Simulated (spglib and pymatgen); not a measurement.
**Ba(SbPd)$_{2}$ structure problem**

The cell below is in an arbitrary setting: basis, origin, orientation and order of atoms are not standard.

```xyz
10
Lattice="-1.4009 4.4828 0.8564 2.9781 3.9663 10.7231 4.1336 1.6260 -1.7495" Properties=species:S:1:pos:R:3 pbc="T T T"
Ba     1.4070     5.9728     2.1139
Ba     0.8793     7.1371     8.4630
Pd     2.6495     4.7696    10.4450
Pd     0.6244     2.8496     3.8757
Pd     3.0628     5.7776     5.8447
Pd     4.0158     7.8240     9.9985
Sb     0.4600     5.0278     5.5117
Sb     3.2272     3.5994     4.2088
Sb     4.1791     5.6459     8.3600
Sb    -0.4919     2.9813     1.3605
```

**Question.** Find the space group, the conventional cell and the occupied Wyckoff positions.

**Answer.** Tetragonal, point group 4/mmm, Pearson symbol tP10; the primitive cell holds 10 atoms. Sites, in one of the equivalent choices of origin:

Space group P4/nmm, origin choice 1 (No. 129); a = 4.7740 Å, b = 4.7740 Å, c = 10.8071 Å, α = 90.00°, β = 90.00°, γ = 90.00°

```
atom  site  symmetry       x       y       z
----  ----  --------  ------  ------  ------
Ba      2c       4mm  0.0000  0.5000  0.2443
Sb      2b      -4m2  0.5000  0.5000  0.5000
Sb      2c       4mm  0.5000  0.0000  0.1227
Pd      2a      -4m2  0.0000  0.0000  0.0000
Pd      2c       4mm  0.5000  0.0000  0.3776
```

Structure: Materials Project mp-1079967, relaxed with DFT. Analysis: spglib and pymatgen, 0.01 Å.
